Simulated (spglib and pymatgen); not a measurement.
**Zn₂As₂O₇ structure problem**

Given:

```xyz
11
Lattice="3.3797 -4.3148 0.0000 3.3797 4.3148 0.0000 -1.2138 0.0000 4.7095" Properties=species:S:1:pos:R:3 pbc="T T T"
Zn     3.3797    -1.6627     0.0000
Zn     3.3797     1.6627     0.0000
As     4.4691     0.0000     2.8160
As     1.0766     0.0000     1.8936
O      1.8657     0.0000     3.4219
O      3.6799     0.0000     1.2876
O      4.2337    -1.4318     3.7190
O      1.3120     1.4318     0.9905
O      1.3120    -1.4318     0.9905
O      4.2337     1.4318     3.7190
O     -0.6069     0.0000     2.3548
```

Question: Reduce this cell to its standard setting and name the space group.

Answer: Monoclinic, point group 2/m, Pearson symbol mS22; the primitive cell holds 11 atoms. Sites, in one of the equivalent choices of origin:

Space group C2/m (No. 12); a = 6.759 Å, b = 8.630 Å, c = 4.863 Å, α = γ = 90.00°, β = 104.45°

| atom | site | symmetry | x | y | z |
|---|---|---|---|---|---|
| Zn | 4g | 2 | 0.0000 | 0.3073 | 0.0000 |
| As | 4i | m | 0.2315 | 0.0000 | 0.4021 |
| O | 4i | m | 0.0935 | 0.5000 | 0.2734 |
| O | 8j | 1 | 0.2319 | 0.1659 | 0.2103 |
| O | 2c | 2/m | 0.5000 | 0.5000 | 0.5000 |

Structure: Materials Project mp-754262, relaxed with DFT. By spglib and pymatgen, symprec 0.01 Å.
